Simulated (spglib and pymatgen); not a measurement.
Space group P6/mmm (No. 191); a = 5.444 Å, b = 5.444 Å, c = 4.290 Å, α = 90.00°, β = 90.00°, γ = 120.00°

| atom | site | symmetry | x | y | z |
|---|---|---|---|---|---|
| La | 1a | 6/mmm | 0.0000 | 0.0000 | 0.0000 |
| Ga | 3g | mmm | 0.5000 | 0.5000 | 0.5000 |
| Pd | 2c | -6m2 | 0.3333 | 0.6667 | 0.0000 |

In the conventional cell, repeated periodically, the Pd atom at (0.3333, 0.6667, 0.0000) of the first cell is removed; no atom relaxes.

**Question.** Give the symmetry of the changed crystal and its independent sites.

**Answer.** Hexagonal, point group -6m2 (order 12, from 24), Pearson symbol hP5. Sites in one of the equivalent settings:

Space group P-6m2 (No. 187); a = b = 5.4437 Å, c = 4.2902 Å, α = β = 90.00°, γ = 120.00°

```
atom  site  symmetry       x       y       z
----  ----  --------  ------  ------  ------
La      1a      -6m2  0.0000  0.0000  0.0000
Ga      3k       mm2  0.5000  0.5000  0.5000
Pd      1e      -6m2  0.6667  0.3333  0.0000
```

Coordinates from mp-21201 of the Materials Project (computed, not measured). By spglib and pymatgen, symprec 0.01 Å.
